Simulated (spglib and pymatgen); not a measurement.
```cif
data_K4P4Se20Ti4
_chemical_formula_sum 'K4 Ti4 P4 Se20'
_space_group_name_H-M_alt 'C2/m'
_space_group_IT_number 12
_space_group_name_Hall '-C 2y'
_cell_length_a 18.60466
_cell_length_b 7.42808
_cell_length_c 6.75110
_cell_angle_alpha 90.000
_cell_angle_beta 98.500
_cell_angle_gamma 90.000
loop_
_space_group_symop_operation_xyz
  'x, y, z'
  '-x, -y, -z'
  '-x, y, -z'
  'x, -y, z'
  'x+1/2, y+1/2, z'
  '-x+1/2, -y+1/2, -z'
  '-x+1/2, y+1/2, -z'
  'x+1/2, -y+1/2, z'
loop_
_atom_site_label
_atom_site_type_symbol
_atom_site_symmetry_multiplicity
_atom_site_Wyckoff_symbol
_atom_site_fract_x
_atom_site_fract_y
_atom_site_fract_z
_atom_site_occupancy
K1 K 4 i 0.23064 0.50000 0.23257 1
Ti1 Ti 4 g 0.00000 0.27669 0.00000 1
P1 P 4 i 0.13587 0.00000 0.21192 1
Se1 Se 4 i 0.08439 0.00000 0.88989 1
Se2 Se 4 i 0.43923 0.00000 0.18057 1
Se3 Se 8 j 0.08604 0.23956 0.33144 1
Se4 Se 4 i 0.25276 0.00000 0.25760 1
```

Q: Decompose the zone-centre vibrations into irreducible representations and say which are IR or Raman active.

A: Point group 2/m, 16 atoms in the primitive cell, 48 modes. Γ = 14Ag + 10Bg + 9Au + 15Bu. Acoustic: Au + 2Bu. IR active: 8Au + 13Bu. Raman active: 14Ag + 10Bg. Silent: none. (Labels as in phonopy's character tables, standard setting.)

Coordinates from mp-571544 of the Materials Project (computed, not measured). (spglib and pymatgen; tolerance 0.01 Å.)
